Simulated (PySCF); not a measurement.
Gas-phase reaction: 2 C2H3 (vinyl) + C2H4 = 2 C3H5 (allyl)

Method: PySCF energies (xtb for GFN2) plus ideal-gas RRHO corrections (1 bar). The comparison is the NASA 1993 polynomial table, which mixes measured and estimated data. S°(298 K) at PBE0/def2-TZVP differs from the NASA 1993 table for C3H5 (allyl) (-17 J/mol/K); whether the harmonic model or the table's entry is off was not settled. † marks an energy on the PBE0/def2-TZVP geometry and frequencies; other levels use their own. Open shells (unrestricted): C2H3 (vinyl) (multiplicity 2), C3H5 (allyl) (multiplicity 2); the rest are closed-shell singlets. GFN2 has no spin-polarisation term. The harmonic model lacks anharmonicity and excited electronic states, which grow with temperature; levels with a mode under 35 cm⁻¹ are left out. The table's entry may be an old estimate for C2H3 (vinyl), C3H5 (allyl) (not checked at source).

```json
[
 {"level": "table", "ΔH°(298 K), kJ": "-314.0", "minus table": "-", "ΔG°(1600 K), kJ": "-101.5"},
 {"level": "BLYP/def2-TZVP†", "ΔH°(298 K), kJ": "-293.9", "minus table": "20.1", "ΔG°(1600 K), kJ": "-29.5"},
 {"level": "GFN2-xTB", "ΔH°(298 K), kJ": "-358.8", "minus table": "-44.8", "ΔG°(1600 K), kJ": "-93.7"},
 {"level": "M06-2X/def2-TZVP†", "ΔH°(298 K), kJ": "-305.1", "minus table": "8.9", "ΔG°(1600 K), kJ": "-40.8"},
 {"level": "PBE0/def2-TZVP", "ΔH°(298 K), kJ": "-334.0", "minus table": "-20.0", "ΔG°(1600 K), kJ": "-69.6"},
 {"level": "LDA/def2-TZVP†", "ΔH°(298 K), kJ": "-372.7", "minus table": "-58.7", "ΔG°(1600 K), kJ": "-108.4"}
]
```
